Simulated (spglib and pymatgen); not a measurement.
**Tm(CoGe)6 structure problem**

```
CELL_PARAMETERS angstrom
      5.07926     0.00000     0.00000
     -2.53963     4.39877     0.00000
      0.00000     0.00000     7.85341
ATOMIC_POSITIONS crystal
  Tm 0.00000 0.00000 0.00000
  Co 0.50000 0.50000 0.74974
  Co 0.50000 0.50000 0.25026
  Co 0.00000 0.50000 0.74974
  Co 0.00000 0.50000 0.25026
  Co 0.50000 0.00000 0.74974
  Co 0.50000 0.00000 0.25026
  Ge 0.66667 0.33333 0.00000
  Ge 0.33333 0.66667 0.00000
  Ge 0.66667 0.33333 0.50000
  Ge 0.33333 0.66667 0.50000
  Ge 0.00000 0.00000 0.65613
  Ge 0.00000 0.00000 0.34387
```

Q: Compute the reciprocal basis b1, b2, b3 (a_i·b_j = 2π δ_ij).

A: rows in 1/Å:
```
1.2370  0.7142  0.0000
0.0000  1.4284  0.0000
0.0000  0.0000  0.8001
```

Zone volume 1.414 Å⁻³.

Q: Reduce the Γ-centred 10×10×6 Monkhorst–Pack mesh by symmetry and time reversal: how many points are left?

A: 56 of 600.

Q: Give a standard band path and its points in this reciprocal basis.

A: This is not unique; one that fits is the path of Hinuma et al. (seekpath, lattice type hP2): Γ–M, M–K, K–Γ, Γ–A, A–L, L–H, H–A, L–M, H–K.

```json
[
 {"point": "Γ", "k1": "0.0000", "k2": "0.0000", "k3": "0.0000"},
 {"point": "M", "k1": "0.5000", "k2": "0.0000", "k3": "0.0000"},
 {"point": "K", "k1": "0.3333", "k2": "0.3333", "k3": "0.0000"},
 {"point": "A", "k1": "0.0000", "k2": "0.0000", "k3": "0.5000"},
 {"point": "L", "k1": "0.5000", "k2": "0.0000", "k3": "0.5000"},
 {"point": "H", "k1": "0.3333", "k2": "0.3333", "k3": "0.5000"}
]
```

The structure is the DFT-relaxed one (GGA, GGA+U or r2SCAN) of Materials Project entry mp-1104464. Analysis: spglib and pymatgen, 0.01 Å.
